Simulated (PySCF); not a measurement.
Gas-phase reaction: 2 CHF + C2H5F → 3 HF + 2 C2H2 (acetylene)

Computed with PySCF and rigid-rotor harmonic-oscillator thermochemistry at 1 bar. † marks an energy on the PBE0/def2-TZVP geometry and frequencies; other levels use their own. All species are closed-shell singlets. CHF: computed as isolated molecules; such fragments, hydroxides, amides, oligomers or adducts are transient or little studied in the gas.

LDA/def2-TZVP† gives ΔH°(298 K) = -292 kJ.

Problem. What do PBE0/def2-QZVP†, M06-2X/def2-TZVP†, PBE/def2-SVP give?

Solution. PBE0/def2-QZVP†: -335 kJ; M06-2X/def2-TZVP†: -336 kJ; PBE/def2-SVP: -227 kJ. For scale, ΔH°(298 K) is -292 kJ at this level, -309 kJ at ωB97M-V/def2-TZVP†, and runs from -434 to -160 kJ over the 20 levels computed.
